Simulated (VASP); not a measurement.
# NaCl: the relaxed cell at several levels, part 3 of 3

Aim: relax NaCl at several levels and hold each cell against experiment. LASPH is on for some levels and off for others; the table marks which. The start is a cell from a database of measured crystal structures.

VASP 6.6.1, plane waves and PAW; the level of theory is named at each step.

So far. Step 7 (Relaxation with r2SCAN + rVV10): It ends at 21.46 Å³/atom, -3.3 % from the start, with 0.00 GPa left. The conventional cell has a = 5.558 Å. Against plain r2SCAN, the dispersion term moves a by -0.7 %. Step 8 (Relaxation with BLYP + D3(BJ)): It ends at 20.77 Å³/atom, -6.4 % from the start, with -0.03 GPa left. The conventional cell has a = 5.497 Å.

The database entry behind the starting cell differs from later determinations by our own check (an axis about 0.4 % short against later determinations), so it need not match the best structure at ambient conditions.

## (9) Relaxation with revPBE + D3(BJ)

This step: revPBE with D3(BJ); plane waves and PAW (Na_pv, Cl) (VASP 6.6.1).

revPBE by itself binds more weakly than PBE and expands cells; dispersion terms fitted to it are the larger for that.

Input file INCAR:

```
SYSTEM = NaCl
PREC = Accurate
ENCUT = 520
EDIFF = 1E-06
NELM = 100
ISMEAR = -1
SIGMA = 0.05
LREAL = .FALSE.
ALGO = Normal
GGA = RE
IVDW = 12
NBANDS = 13
LORBIT = 11
LWAVE = .FALSE.
LCHARG = .FALSE.
KPAR = 2
IBRION = 2
NSW = 60
ISIF = 3
EDIFFG = -0.01
```

Input file POSCAR:

```
NaCl
1.0
    0.0000000000      2.8100000000      2.8100000000
    2.8100000000      0.0000000000      2.8100000000
    2.8100000000      2.8100000000      0.0000000000
Na Cl
1 1
Direct
    0.0000000000      0.0000000000      0.0000000000
    0.5000000000      0.5000000000      0.5000000000
```

Input file KPOINTS:

```
Automatic mesh
0
Gamma
7 7 7
0 0 0
```

PAW data sets: Na_pv and Cl (PBE family, release 64).

Run with:

```console
mpirun -np 2 vasp_std
```

Output:

```text
[... set-up lines as in an earlier step ...]
 entering main loop
       N       E                     dE             d eps       ncg     rms          rms(c)
DAV:   1     0.101912367450E+03    0.10191E+03   -0.72605E+03   520   0.108E+03
DAV:   2     0.253637093487E+01   -0.99376E+02   -0.91913E+02   551   0.278E+02
DAV:   3    -0.644279749118E+01   -0.89792E+01   -0.89127E+01   685   0.800E+01
DAV:   4    -0.660023524082E+01   -0.15744E+00   -0.15737E+00   560   0.114E+01
[...]
DAV:  12    -0.641880624307E+01   -0.21946E-05   -0.51301E-06   535   0.236E-02    0.180E-03
DAV:  13    -0.641880730176E+01   -0.10587E-05   -0.98939E-07   555   0.752E-03    0.546E-03
DAV:  14    -0.641880692387E+01    0.37789E-06   -0.13449E-07   295   0.251E-03
   1 F= -.72433853E+01 E0= -.72433853E+01  d E =-.724339E+01
[...]
N       E                     dE             d eps       ncg     rms          rms(c)
DAV:   1    -0.641943317231E+01   -0.62587E-03   -0.18429E-01   610   0.576E+00    0.623E-01
DAV:   2    -0.641238439167E+01    0.70488E-02   -0.10146E-02   615   0.976E-01    0.249E-01
DAV:   3    -0.641109168012E+01    0.12927E-02   -0.28491E-03   625   0.541E-01    0.128E-01
DAV:   4    -0.641098914986E+01    0.10253E-03   -0.80636E-05   658   0.958E-02    0.101E-02
DAV:   5    -0.641098666476E+01    0.24851E-05   -0.10468E-05   590   0.234E-02    0.712E-03
DAV:   6    -0.641098696080E+01   -0.29604E-06   -0.45770E-07   300   0.892E-03
   2 F= -.72444119E+01 E0= -.72444119E+01  d E =-.102660E-02
 trial-energy change:   -0.001027  1 .order   -0.000992   -0.001380   -0.000604
 step:   1.5502(harm=  1.7776)  dis= 0.00000  next Energy=    -7.244584 (dE=-0.120E-02)
[...]
N       E                     dE             d eps       ncg     rms          rms(c)
DAV:   1    -0.640888355059E+01    0.21031E-02   -0.56203E-02   610   0.320E+00    0.343E-01
DAV:   2    -0.640673995019E+01    0.21436E-02   -0.30733E-03   615   0.539E-01    0.137E-01
DAV:   3    -0.640634884156E+01    0.39111E-03   -0.87064E-04   625   0.300E-01    0.702E-02
DAV:   4    -0.640632333170E+01    0.25510E-04   -0.24685E-05   661   0.528E-02    0.560E-03
DAV:   5    -0.640632249690E+01    0.83480E-06   -0.31886E-06   565   0.128E-02
   3 F= -.72446712E+01 E0= -.72446712E+01  d E =-.128584E-02
[...]
reached required accuracy - stopping structural energy minimisation
```

It took 10 s on 2 MPI ranks of AMD EPYC 7R43, shared host; peak memory 0.28 GiB; 18 s of CPU time.

Parts of OUTCAR (step 9):

```text
 Edisp (eV)   -0.83342

 Edisp (eV)   -0.83835

  Total      -0.01547    -0.01547    -0.01547    -0.00000    -0.00000     0.00000
  in kB      -0.56712    -0.56712    -0.56712    -0.00000    -0.00000     0.00000
  external pressure =       -0.57 kB  Pullay stress =        0.00 kB

 POSITION                                       TOTAL-FORCE (eV/Angst)
 -----------------------------------------------------------------------------------
      0.00000      0.00000      0.00000        -0.000000      0.000000     -0.000000
      2.79549      2.79549      2.79549         0.000000     -0.000000      0.000000
 -----------------------------------------------------------------------------------
    total drift:                               -0.000000      0.000000      0.000000

  FREE ENERGIE OF THE ION-ELECTRON SYSTEM (eV)
  ---------------------------------------------------
  free  energy   TOTEN  =        -7.2446711761 eV

  energy  without entropy=       -7.2446711760  energy(sigma->0) =       -7.24467118

[... 2 parts as in an earlier step ...]

[... 2 further parts left out ...]
[key lines of the parts left out:]
E-fermi :   0.5590
```

It ends at 21.85 Å³/atom, -1.5 % from the start, with -0.06 GPa left. The conventional cell has a = 5.591 Å.

## (10) The cells as a table

This step: relaxed cells at several levels; plane waves and PAW (VASP 6.6.1).

No new run; the numbers come from the runs before.

Lengths are those of the conventional cell; cost is the wall time of each run, as given at its step, times its ranks, without the set-up around it; LASPH differs between rows, which moves results and costs too. Results by level, by row:

| level | volume (Å³/atom) | change from the start (%) | a (Å) | cost (core minutes) | LASPH |
| --- | --- | --- | --- | --- | --- |
| LDA | 20.46 | -7.8 | 5.47 | 0.493 | off |
| PBEsol | 22.06 | -0.6 | 5.61 | 0.293 | off |
| PBE | 23.08 | 4 | 5.694 | 0.333 | off |
| r2SCAN | 21.89 | -1.3 | 5.595 | 1.9 | on |
| PBE + D3(BJ) | 21.73 | -2.1 | 5.581 | 0.367 | off |
| r2SCAN + rVV10 | 21.46 | -3.3 | 5.558 | 6.37 | on |
| BLYP + D3(BJ) | 20.77 | -6.4 | 5.497 | 0.933 | off |
| revPBE + D3(BJ) | 21.85 | -1.5 | 5.591 | 0.34 | off |

## (11) Results

```
volume, LDA             : 20.46 Å³/atom
volume, PBEsol          : 22.06 Å³/atom
volume, PBE             : 23.08 Å³/atom
volume, r2SCAN          : 21.89 Å³/atom
volume, PBE + D3(BJ)    : 21.73 Å³/atom
volume, r2SCAN + rVV10  : 21.46 Å³/atom
volume, BLYP + D3(BJ)   : 20.77 Å³/atom
volume, revPBE + D3(BJ) : 21.85 Å³/atom
```

In words: For NaCl the levels give volumes between 20.46 Å³/atom (LDA) and 23.08 Å³/atom (PBE), a spread of 12.8 %, while the cost of the finished runs spans a factor of 22. Against the volume of the start, a cell from experiment, PBEsol comes nearest (-0.6 %) and LDA lies farthest (-7.8 %); thermal expansion is in that cell alone. Within 2 % of it: PBEsol, r2SCAN and revPBE + D3(BJ). The costs hold the number of ionic steps as well as the price of the functional. Adding D3(BJ) to PBE changes the volume by -5.9 % (a by -2.0 %). Adding rVV10 to r2SCAN changes the volume by -2.0 % (a by -0.7 %). Within 0.02 Å all end in space group Fm-3m; the runs can't lower the symmetry of the start. LASPH is on for some levels and off for others, so differences between them are not the functional's alone. Each is a single relaxation on the plane waves of the start cell, so larger changes of volume carry a basis-set error that was not tested here. Zero-point and thermal expansion are not included.

[Lines on the potential files, build, host, timing and source positions are cut from VASP's logs without a mark.]

[Logs are printed without paths, hosts, clocks, repeated set-up lines and the standing remarks that a program may print on its own settings, such as how far it seeks lower states.]

[Hosts, paths, dates, database ids (printed as entryN), source tags and the programs' standing remarks are cut or masked in the printed files.]

[A measured line is paired with the nearest computed mode of its activity, which favours agreement.]

[In band tables of VASP the shares of atoms and orbitals are scaled to a sum of 1 inside the atoms' spheres.]
